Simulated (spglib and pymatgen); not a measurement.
Space group Pmmn, origin choice 1 (No. 59); a = 3.6725 Å, b = 10.4002 Å, c = 12.0722 Å, α = β = γ = 90.00°

```tsv
atom	site	symmetry	x	y	z
Ho	2b	mm2	0.5000	0.0000	0.4783
Ho	4e	m..	0.5000	0.1824	0.2060
Co	2b	mm2	0.5000	0.0000	0.0132
Co	4e	m..	0.0000	0.2033	0.5691
Co	4e	m..	0.0000	0.3799	0.2902
Co	4e	m..	0.0000	0.1668	0.0048
Co	2a	mm2	0.0000	0.0000	0.8444
Co	2a	mm2	0.0000	0.0000	0.2967
P	4e	m..	0.0000	0.1892	0.3845
P	2a	mm2	0.0000	0.0000	0.1179
P	4e	m..	0.0000	0.3462	0.1066
P	2a	mm2	0.0000	0.0000	0.6563
```

Q: Generate every atomic position in the conventional cell.

A: 36 atoms, in fractional coordinates:

```csv
atom,x,y,z
Ho,0.0000,0.5000,0.5217
Ho,0.5000,0.0000,0.4783
Ho,0.0000,0.3176,0.7940
Ho,0.0000,0.6824,0.7940
Ho,0.5000,0.1824,0.2060
Ho,0.5000,0.8176,0.2060
Co,0.0000,0.5000,0.9868
Co,0.5000,0.0000,0.0132
Co,0.0000,0.2033,0.5691
Co,0.0000,0.7967,0.5691
Co,0.5000,0.2967,0.4309
Co,0.5000,0.7033,0.4309
Co,0.0000,0.3799,0.2902
Co,0.0000,0.6201,0.2902
Co,0.5000,0.1201,0.7098
Co,0.5000,0.8799,0.7098
Co,0.0000,0.1668,0.0048
Co,0.0000,0.8332,0.0048
Co,0.5000,0.3332,0.9952
Co,0.5000,0.6668,0.9952
Co,0.0000,0.0000,0.8444
Co,0.5000,0.5000,0.1556
Co,0.0000,0.0000,0.2967
Co,0.5000,0.5000,0.7033
P,0.0000,0.1892,0.3845
P,0.0000,0.8108,0.3845
P,0.5000,0.3108,0.6155
P,0.5000,0.6892,0.6155
P,0.0000,0.0000,0.1179
P,0.5000,0.5000,0.8821
P,0.0000,0.3462,0.1066
P,0.0000,0.6538,0.1066
P,0.5000,0.1538,0.8934
P,0.5000,0.8462,0.8934
P,0.0000,0.0000,0.6563
P,0.5000,0.5000,0.3437
```

The structure is the DFT-relaxed one (GGA, GGA+U or r2SCAN) of Materials Project entry mp-1224463. (spglib and pymatgen; tolerance 0.01 Å.)
